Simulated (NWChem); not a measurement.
Species: C$_{2}$H$_{6}$MgO; SMILES C[O][Mg][CH3]

```xyz
10

Mg    -0.0054    -0.6281    -0.0010
C      0.0053    -2.7117     0.0006
H     -0.1034    -3.1238    -1.0168
H     -0.8180    -3.1254     0.6071
H      0.9456    -3.1144     0.4139
O     -0.0103     1.1514     0.0004
C      0.0081     2.5216     0.0001
H      0.5630     2.9360     0.8671
H      0.4899     2.9366    -0.9090
H     -1.0115     2.9569     0.0425
```
Atoms are numbered in this order, from 1.

Program: NWChem. Medium grid unless said otherwise, to which SCAN and Minnesota functionals are sensitive. Coordinates come from a PBE0/def2-SVP optimisation.

For level HCTH/407/def2-TZVP:

| Property | Value |
|---|---|
| orbital gap (eV) | 3.99 |
| dipole (D) | 0.56 |

Task: What are these values for level M06-L/def2-TZVP?

Result: 
| Quantity | Value |
|---|---|
| orbital gap (eV) | 4.94 |
| dipole (D) | 0.39 |
